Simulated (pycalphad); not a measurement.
All values are pycalphad results on the COST 507 light-alloy database (1999) (1 atm), not direct measurements. The data set is of 1999 and partly superseded. Amounts are mole fractions of atoms.

Alloy Al-18.67Zn (at.%). At 577 °C the liquid holds 25.2 and the fcc solid 9.95 at.% Zn; the final invariant liquid holds 88.4 at.%.

Question: Use the Scheil equation x_L = x₀ f_L^(k−1) with a constant partition coefficient to estimate the liquid left at the invariant point, and compare with a stepwise Scheil-Gulliver run on the full database.

Answer: k = 0.40, so f_L = (88.4/18.67)^(1/(k − 1)) ≈ 0.077. The stepwise run (steps of 2 K), in which k changes along the path, leaves 0.057 at 381 °C.
